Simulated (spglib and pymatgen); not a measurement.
Tm(GaFe)₆ in Immm

Space group Immm (No. 71); a = 5.0084 Å, b = 8.4694 Å, c = 8.6580 Å, α = β = γ = 90.00°

| atom | site | symmetry | x | y | z |
|---|---|---|---|---|---|
| Tm | 2a | mmm | 0.0000 | 0.0000 | 0.0000 |
| Ga | 4g | m2m | 0.0000 | 0.3338 | 0.0000 |
| Ga | 4i | mm2 | 0.0000 | 0.0000 | 0.3425 |
| Ga | 4j | mm2 | 0.5000 | 0.0000 | 0.1783 |
| Fe | 4h | m2m | 0.5000 | 0.2451 | 0.0000 |
| Fe | 8k | -1 | 0.2500 | 0.2500 | 0.2500 |

### Question
Decompose the zone-centre vibrations into irreducible representations and say which are IR or Raman active.

### Answer
Point group mmm, 13 atoms in the primitive cell, 39 modes. Γ = 4Ag + 2B1g + 2B2g + 4B3g + 3Au + 8B1u + 8B2u + 8B3u. Acoustic: B1u + B2u + B3u. IR active: 7B1u + 7B2u + 7B3u. Raman active: 4Ag + 2B1g + 2B2g + 4B3g. Silent: 3Au. (Labels as in phonopy's character tables, standard setting.)

### Question
Which tensor components does the point group allow?

### Answer
| Quantity | Result |
|---|---|
| Point group | mmm |
| Centre of inversion | yes |
| Chiral (Sohncke) group | no |
| Spontaneous polarisation | forbidden |
| Dielectric tensor | 3 independent; non-zero ε11, ε22, ε33 |
| Piezoelectric tensor | all zero |
| Elastic tensor | 9 independent; non-zero C11, C12, C13, C22, C23, C33, C44, C55, C66 |

(Cartesian frame: a along x, b in the xy plane; Voigt indices.)

The structure is the DFT-relaxed one (GGA, GGA+U or r2SCAN) of Materials Project entry mp-1103553. By spglib and pymatgen, symprec 0.01 Å.
